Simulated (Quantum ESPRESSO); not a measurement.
Be$_{4}$S$_{3}$O, space group P-43m (No. 215):

```xyz
8
Lattice="4.6183 0.0000 0.0000 0.0000 4.6183 0.0000 0.0000 0.0000 4.6183" Properties=species:S:1:pos:R:3 pbc="T T T"
Be     0.1353     0.1353     0.1353
O      1.1546     1.1546     1.1546
Be     0.1353     2.1738     2.1738
S      1.1546     3.4637     3.4637
Be     2.1738     0.1353     2.1738
S      3.4637     1.1546     3.4637
Be     2.1738     2.1738     0.1353
S      3.4637     3.4637     1.1546
```
The cell was made here from a computed Materials Project entry: one of 4 S replaced by O, cell and atoms relaxed (PBE without dispersion, pw.x of a modified build of Quantum ESPRESSO, symmetry kept). The parent is BeS in F-43m; whether this form has been observed was not checked. The swapped cell is a model, not a known phase. Stability against distortions was not tested.

```json
[
 {"site": "Be", "Wyckoff letter": "e", "site symmetry": "3m"},
 {"site": "O", "Wyckoff letter": "a", "site symmetry": "-43m"},
 {"site": "S", "Wyckoff letter": "c", "site symmetry": "-42m"}
]
```

Cores are frozen. Against all-electron runs on small test molecules, this scheme's |Vzz| missed by −3 % on S.

Task: Where does symmetry force the field gradient to vanish or to be axial, and what does the PAW reconstruction of the field gradient on a scalar-relativistic PBE ground state (Quantum ESPRESSO, JTH datasets) give?

Result: 
| site | by symmetry | Vzz (a.u.) | η_Q |
|---|---|---|---|
| Be | axial, η = 0 (an axis of order 3 or more) | under 0.02 | – |
| O | vanishes (cubic site) | 0 | – |
| S | axial, η = 0 (an axis of order 3 or more) | -0.500 | 0.00 |
